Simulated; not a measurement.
DFT, PBE, plane waves, the program's default PAW files: Al8C3N4, supercell, atoms displaced (from the phase in space group 166, mp-541187) (C3N4Al8), 15 atoms. Basis and mesh were picked for this test and aren't claimed converged.

```
Quantity                                                     Value
------------------------------  ----------------------------------
cell                            18.62, 18.62, 18.62 Å; 10, 10, 10°
distance to the nearest atom                        1.81 to 2.02 Å
task                                                  single point
k mesh                                                       6×6×6
hamiltonian.xc                                                 pbe
kind of files                                                  paw
scf.occupations.method                                    gaussian
scf.occupations.width                                      0.05 eV
scf.initial_density.chi_scale                                  0.1
output.forces                                                 true
binding of workers (--pin)                                     off
k-point pools (--kpoint-pools)                                   1
memory maximum (--max-ram)                                    8GiB
accuracy                                          medium (default)
basis.precision                                     auto (default)
basis.xc_grid                                          2 (default)
scf.eigensolver.kind                                auto (default)
scf.convergence.dr2_threshold                1.67849e-07 (default)
scf.lower_state_search                             light (default)
k-points after symmetry                                        112
bands at the start                                              43
electrons                                                       56
plane waves at Γ                                              3331
cutoff (eV)                                                    420
FFT grid                                                 24×24×125
symmetry operations                                              1
```

Settings of this run: scf.mixing.algorithm = anderson, scf.mixing.preconditioner = auto, scf.mixing.ndim = 1, scf.algorithm = auto; 4 threads.

| iteration | dr2 (eV) | Hψ |
|---|---|---|
| 1 | 7.71e1 | 22710 |
| 2 | 5.77e0 | 10740 |
| 3 | 3.87e0 | 9368 |
| 4 | 4.96e0 | 7613 |
| 5 | 2.46e1 | 7688 |
| 6 | 1.50e1 | 9547 |
| 7 | 3.94e-1 | 8924 |
| 8 | 1.80e0 | 6698 |
| 9 | 4.03e0 | 9869 |
| 10 | 3.08e1 | 9323 |
| 11 | 2.00e1 | 11620 |
| 12 | 3.38e-1 | 10935 |
| 13 | 1.84e0 | 6672 |
| 14 | 4.01e0 | 10175 |
| … | … | … |
| 21 | 2.03e1 | 11726 |
| 22 | 3.35e-1 | 11758 |
| 23 | 1.84e0 | 6610 |
| 24 | 4.01e0 | 10188 |
| 25 | 3.11e1 | 9333 |
| 26 | 2.03e1 | 11595 |
| 27 | 3.35e-1 | 11738 |
| 28 | 1.84e0 | 6610 |
| … | … | … |
| 33 | 9.24e-1 | 39778 |
| 34 | 4.06e-3 | 31885 |
| 35 | 1.83e-4 | 24066 |
| 36 | 1.29e-5 | 16606 |
| 37 | 1.10e-6 | 13923 |
| 38 | 7.79e-8 | 14891 |
| 39 | 9.16e-9 | 14704 |
| 40 | 9.22e-9 | 12932 |

It converged after 40 SCF iterations (all cycles of the run, searches included).

Problem. The cycle is slow. Which setting should be changed?

Solution. One answer among several that fit: scf.mixing.ndim = 4 (15 SCF iterations (all cycles of the run, searches included)) or scf.mixing.ndim = not set (16 SCF iterations (all cycles of the run, searches included)), all else kept. The other changes of this size gave: scf.mixing.ndim = 16 (24). With more settings changed, the fewest of all runs of this system: scf.mixing.algorithm = auto (default), scf.mixing.ndim = not set, scf.algorithm = direct_min (9). The first change moves the result by: energy under 0.001 meV/atom, forces (largest component) 0.20 meV/Å. Counts are of single runs.

Keys are those of the program.
